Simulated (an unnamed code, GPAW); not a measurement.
# Geometry or basis: what sets the conductance of methoxybenzenedithiol between two Al chains, part 2 of 4

Wanted: T(E) of methoxybenzenedithiol between two Al chains at a relaxed geometry in two programs, beside the unrelaxed structure.

GPAW 26.7.0 and the unnamed code; unnamed-code plane waves; relaxation of the junction with the lead ends held; PAW set soft_1 (the session's first sound run).

So far. Step 2 (Relaxing the atoms): The relaxation lowered the energy of the cell by 1.56 eV.

**3. Plane waves, PBE**

A plane-wave run comes first: its basis does not favour the atoms, so it serves as the reference for the orbital bases.

This step: unnamed-code plane waves; Landauer transmission by layers, zero bias; PAW set soft_1 (unnamed code).

Input file input.yaml:

```yaml
crystal:
  lattice:
    - [12.9367333606, 0.0, 0.0]
    - [0.0, 9.2688486404, 0.0]
    - [0.0, 0.0, 40.0373880433]
  atoms:
    - { symbol: Al, position: [0.5, 0.5, 0.0299719852] }
    - { symbol: Al, position: [0.5, 0.5, 0.0899159555] }
    - { symbol: Al, position: [0.5, 0.5, 0.1498599258] }
    - { symbol: Al, position: [0.5, 0.5, 0.2098038961] }
    - { symbol: Al, position: [0.5, 0.5, 0.2697478664] }
    - { symbol: Al, position: [0.4329822882, 0.5265184645, 0.3311993491] }
    - { symbol: Al, position: [0.5305463638, 0.4988947325, 0.3902550811] }
    - { symbol: S, position: [0.4287392701, 0.5440153473, 0.4359441982] }
    - { symbol: H, position: [0.6558177093, 0.540106162, 0.4517918896] }
    - { symbol: C, position: [0.5027413739, 0.5328010654, 0.4735373328] }
    - { symbol: C, position: [0.6111055349, 0.5341218438, 0.4748649934] }
    - { symbol: H, position: [0.3632962673, 0.5254549963, 0.5030969439] }
    - { symbol: C, position: [0.44737756, 0.526458047, 0.5038778036] }
    - { symbol: C, position: [0.6628362125, 0.5288274724, 0.5053372717] }
    - { symbol: H, position: [0.7470824733, 0.5300406194, 0.5058373647] }
    - { symbol: C, position: [0.5006660559, 0.5224772175, 0.5341149695] }
    - { symbol: C, position: [0.6090503793, 0.5232624021, 0.5357326825] }
    - { symbol: H, position: [0.3092667092, 0.4229009176, 0.5531631172] }
    - { symbol: H, position: [0.3099765806, 0.6174907722, 0.5545805906] }
    - { symbol: C, position: [0.3393504675, 0.5183074991, 0.566129371] }
    - { symbol: O, position: [0.4511528859, 0.5176743556, 0.5654146556] }
    - { symbol: S, position: [0.6749624756, 0.5188398645, 0.5743707404] }
    - { symbol: H, position: [0.318281834, 0.5148323577, 0.5926135552] }
    - { symbol: Al, position: [0.5421719635, 0.5123395102, 0.610643683] }
    - { symbol: Al, position: [0.6103144045, 0.5108853876, 0.6753161896] }
    - { symbol: Al, position: [0.5, 0.5, 0.7302521336] }
    - { symbol: Al, position: [0.5, 0.5, 0.7901961039] }
    - { symbol: Al, position: [0.5, 0.5, 0.8501400742] }
    - { symbol: Al, position: [0.5, 0.5, 0.9100840445] }
    - { symbol: Al, position: [0.5, 0.5, 0.9700280148] }
kpoints:
  mp_grid: { grid: [1, 1, 2] }
hamiltonian:
  xc: pbe
  pseudopotentials: { kind: paw, paw: { folder: soft_1 } }
scf:
  occupations: { method: fermi_dirac, width: 0.1 }
output:
  transmission:
    leads: [[0, 1]]
    e_range: [-2, 2]
    de: 0.025
    kmesh: [1, 1]
    reduced_basis: true
  write_potential: true
  write_density: true
  volumetric_format: npy
```

The run is started by

```bash
> dft run input.yaml --threads 4 --pin off --max-ram 8192MiB --backend cpu --events-out ev --progress --plain --runs-dir out
```

Numbers of over 12 decimals in the logs are rounded to 6 here.

The log of the run:

```text
[...]
Crystal: 30 atoms, lattice volume = 4800.828 Å³
Basis set: ecut = 420 eV, 93949 PW (Γ)
Bands: 77, of which v1, the nominal top of the filled ones, is band 47 counted from 1 (46 counted from 0)
Symmetry: 1 space group operations
[...]
k-points: 2
[...]
SCF iter   1: F=—  HF=-11734.243681 eV  |F-HF|=—  |Δ(HF+E_count)|=         —  Δρ=2.58e-2  dr2=7.78e1  ethr=3.10e-3  ⟨swp⟩=10.5  Hψ=974  notcnv=0  defer=2
[...]
SCF iter  14: F=-11723.100802 eV  HF=-11723.100802 eV  |F-HF|=1.35e-8  |Δ(HF+E_count)|=   4.66e-7  Δρ=1.11e-6  dr2=8.40e-8  ethr=1.06e-10  ⟨swp⟩=29.5  Hψ=868  notcnv=0
SCF 1 converged in 14 iterations: F = -11723.100802 eV  dr2 = 8.40e-8
[...]
transmission: 5 of 50 steps passed
transmission: 10 of 50 steps passed
[...]
transmission: 50 of 50 steps passed
WARN: The output density's exchange-correlation potential varies sharply where the density is thin. Do not read a vacuum level from v_tot or v_xc, or from such a field of the output density. On a cell that repeats whose density bears no net charge and no dipole along the vacuum's axis use v_es (v_loc + v_h of the components); under efield.dipole_correction with no amplitude use v_es + v_field, which holds any externa [...]
SCF converged after 14 iterations
Free energy (F): -11723.100802 eV
[...]
Internal energy: -11722.484819 eV  (E = F + TS)
E sigma→0 (E₀):  -11722.792811 eV
Entropy (-TS):   -0.615983 eV (-20.533 meV/atom)
Fermi energy:    -3.122457 eV
[...]
--- Band table (eV) ---
  k-point 0: bands = [... 43 lower, -3.4629, -3.3503, -3.3064, -3.1897, -3.0863, -2.9564, -2.8152, -2.7089, ... 26 higher]
  k-point 1: bands = [... 43 lower, -3.4636, -3.3537, -3.3047, -3.1811, -3.0894, -2.9729, -2.8110, -2.6813, ... 26 higher]
--- Transmission ---
  basis      : 1053 plane waves across, 50 finite elements along
  points     : 1, standing for a mesh of 1 x 1
  filling    : by the input's occupations and mesh, since the crystals that have channels conduct as metals do. If one of these is a semiconductor, that mesh has misplaced its level
  energies   : 161 from -2.000000 to 2.000000 eV about the Fermi level, 0.025000 eV apart; the leads are filled to 0.000000 eV, and channels, transmission and decay are at 0.000000 eV
  crystal 0  : Al1, at the sites [0, 1], period 2.4000 Å, over 24.00 Å; its Hamiltonian steps by up to 8.3 meV
    offset         : up to 0.0000 Å between an atom of the period and one for which it stands
    filled         : 13.0 meV over the level at which it is neutral
    channels       : 2.000000e0 a spin
    conductance    : 1.2923e14 S/m² at 300 K; may be off by some 0.0 % by where its bands' edges are placed, 0.0 % from the distance to neutral
  junction   : crystal 0 to crystal 0, 0.70 to 38.34 Å
    transmission   : 7.844095e-3 a spin
    conductance    : 5.0607e11 S/m² at 300 K (5.0607e11 on every other energy)
    error estimate : 0.0 % from the energy spacing and 0.0 % from band edges of the leads and from resonances (wavevectors taken as independent; lower de), 5.6 % from the steps of its leads' Hamiltonians or their offsets (lay more layers), 4.4 % from the distance to neutral
    resistance     : 1.9683e0 Ω µm² beyond half of each lead's own
```

Wall time 2.2 h (4 threads of Arm Neoverse V1, shared host); peak memory 6.7 GiB; 7.4 h of CPU time.

The column dr2 measures how far the density is from self-consistency, as an energy; F and HF (Harris–Foulkes) agree once it is small.

This step gave:

```
free energy                                             : -11723.1008 eV
lead level                                              : 0 eV from the Fermi level
transmission at the Fermi level (one spin)              : 0.007844
open channels of the lead at the Fermi level (one spin) : 2
step of the potential along the lead                    : 8.3 meV
offset of the lead                                      : 0 Å
filling of the lead less its bulk value, in size        : 13 meV
conductance                                             : 0.007832 G₀
```

One spin. Transmission, zone mean against energy, zero at the Fermi level:

energy (eV), transmission, zone mean and a bar:
```
   -2.000      0.013 #
   -1.800      0.020 ##
   -1.600      0.010 #
   -1.400      0.001 
   -1.200      0.000 
   -1.000      0.000 
   -0.800      0.000 
   -0.600      0.000 
   -0.400      0.000 
   -0.200      0.002 
    0.000      0.008 #
    0.200      0.014 #
    0.400      0.027 ###
    0.600      0.041 ####
    0.800      0.042 ####
    1.000      0.040 ####
    1.200      0.045 #####
    1.400      0.060 ######
    1.600      0.099 ##########
    1.800      0.159 #################
    2.000      0.290 ##############################
```

One spin. Open channels, zone mean against energy, zero at the Fermi level:

```csv
energy (eV),"open channels, zone mean"
-2.000,1
-1.900,1
-1.800,1
-1.700,1
-1.600,1
-1.500,1
-1.400,1
-1.300,1
-1.200,0
-1.100,0
-1.000,0
-0.900,0
-0.800,0
-0.700,0
-0.600,0
-0.500,0
-0.400,1
-0.300,2
-0.200,2
-0.100,2
0.000,2
0.100,2
0.200,2
0.300,2
0.400,2
0.500,2
0.600,2
0.700,2
0.800,2
0.900,2
1.000,3
1.100,3
1.200,3
1.300,3
1.400,3
1.500,3
1.600,3
1.700,3
1.800,3
1.900,3
2.000,3
```

Crystal 0, spin -, k parallel (0, 0); distinct values, listed up to 1.5 1/Å. Table of Im kz of the slowest decaying states by energy, zero at the Fermi level:

```csv
energy (eV),decay 1 (Å⁻¹),decay 2 (Å⁻¹),decay 3 (Å⁻¹),decay 4 (Å⁻¹)
-2.000,0.671,0.673,1.17,1.26
-1.800,0.627,0.630,1.14,1.24
-1.600,0.581,0.583,1.12,1.22
-1.400,0.530,0.533,1.10,1.20
-1.200,0.0342,0.474,0.477,1.07
-1.000,0.0782,0.411,0.414,1.05
-0.800,0.0994,0.335,0.340,1.02
-0.600,0.112,0.237,0.243,0.999
-0.400,0.0533,0.119,0.972,1.08
-0.200,0.121,0.945,1.06,1.11
0.000,0.119,0.917,1.03,1.09
0.200,0.113,0.888,1.01,1.06
0.400,0.102,0.858,0.983,1.04
0.600,0.0839,0.826,0.956,1.01
0.800,0.0540,0.794,0.928,0.986
1.000,0.760,0.899,0.959,0.968
1.200,0.725,0.869,0.931,0.940
1.400,0.687,0.838,0.902,0.912
1.600,0.647,0.806,0.872,0.882
1.800,0.605,0.773,0.841,0.852
2.000,0.560,0.738,0.809,0.820
```

Crystal 0, spin -, k parallel (0, 0). The Re kz of states that move upwards by energy, zero at the Fermi level:

```csv
energy (eV),channel 1 (Å⁻¹),channel 2 (Å⁻¹),channel 3 (Å⁻¹)
-2.000,1.13,-,-
-1.900,1.15,-,-
-1.800,1.16,-,-
-1.700,1.18,-,-
-1.600,1.20,-,-
-1.500,1.22,-,-
-1.400,1.24,-,-
-1.300,1.27,-,-
-1.200,-,-,-
-1.100,-,-,-
-1.000,-,-,-
-0.900,-,-,-
-0.800,-,-,-
-0.700,-,-,-
-0.600,-,-,-
-0.500,-,-,-
-0.400,0.0122,-,-
-0.300,0.159,0.168,-
-0.200,0.231,0.237,-
-0.100,0.286,0.291,-
0.000,0.331,0.336,-
0.100,0.371,0.375,-
0.200,0.407,0.411,-
0.300,0.441,0.444,-
0.400,0.471,0.475,-
0.500,0.500,0.503,-
0.600,0.528,0.530,-
0.700,0.554,0.556,-
0.800,0.579,0.581,-
0.900,0.603,0.605,-
1.000,-1.26,0.625,0.628
1.100,-1.24,0.648,0.650
1.200,-1.22,0.669,0.671
1.300,-1.20,0.690,0.692
1.400,-1.19,0.710,0.712
1.500,-1.17,0.729,0.731
1.600,-1.16,0.749,0.750
1.700,-1.15,0.767,0.769
1.800,-1.14,0.785,0.787
1.900,-1.12,0.803,0.805
2.000,-1.11,0.820,0.822
```

The electrostatic potential energy of an electron (with the applied field's), less the Fermi level, planar mean oscillates, so the rows of the table below give means over windows of 2.37 Å about each position, cut where the curve ends. Its first 14 maxima inside the range that stand out by 2 % of the span (Å: eV): 2.4: 3.97, 4.7: 3.96, 7.3: 3.95, 9.6: 3.88, 12.0: 3.77, 14.4: 3.68, 16.6: 3.47, 18.2: 3.22, 19.6: 2.90, 20.8: 2.70, 21.9: 2.28, 25.8: 3.58, 28.2: 3.61, 30.5: 3.83. Its first 14 minima: 1.5: 3.52, 3.9: 3.51, 5.8: 3.51, 8.7: 3.48, 11.1: 3.36, 13.5: 3.29, 16.0: 3.24, 17.6: 2.94, 19.0: 2.39, 20.2: 1.86, 21.5: 2.01, 22.7: 1.33, 26.7: 3.20, 28.9: 3.31.

The electrostatic potential energy of an electron (with the applied field's), less the Fermi level, planar mean by z; means over each step:

```csv
z (Å),"electrostatic potential energy of an electron (with the applied field's), less the Fermi level, planar mean (eV)"
1.19,3.69
3.56,3.68
5.93,3.68
8.29,3.65
10.67,3.55
13.04,3.46
15.41,3.40
17.77,3.03
20.14,2.42
22.52,1.95
24.89,3.09
27.25,3.36
29.62,3.51
32.00,3.63
34.37,3.67
36.74,3.68
39.11,3.63
```

Table of valence density, planar mean by z:

z (Å), valence density, planar mean (e/Å³) and a bar:
```
        0      0.012 #
        1      0.009 
        2      0.011 #
        3      0.011 #
        4      0.010 
        5      0.012 #
        6      0.009 
        7      0.012 #
        8      0.010 
        9      0.011 #
       10      0.011 #
       11      0.009 
       12      0.011 #
       13      0.009 
       14      0.011 #
       15      0.011 #
       16      0.011 #
       17      0.031 ########
       18      0.040 ###########
       19      0.057 #################
       20      0.070 ######################
       21      0.058 ##################
       22      0.072 #######################
       23      0.092 ##############################
       24      0.023 #####
       25      0.011 #
       26      0.010 
       27      0.010 
       28      0.013 ##
       29      0.010 
       30      0.011 #
       31      0.011 #
       32      0.009 
       33      0.012 #
       34      0.009 
       35      0.012 #
       36      0.010 
       37      0.010 #
       38      0.012 #
       39      0.009
```

The largest of the program's own error estimates on the conductance is 5.6 %. T at the Fermi level is 0.00784 of 2 open channels a spin.

[end of part 2 of 4]

[Logs are printed without paths, hosts, clocks, repeated set-up lines and the standing remarks that a program may print on its own settings, such as how far it seeks lower states.]

[Hosts, paths, dates, database ids (printed as entryN), source tags and the programs' standing remarks are cut or masked in the printed files.]
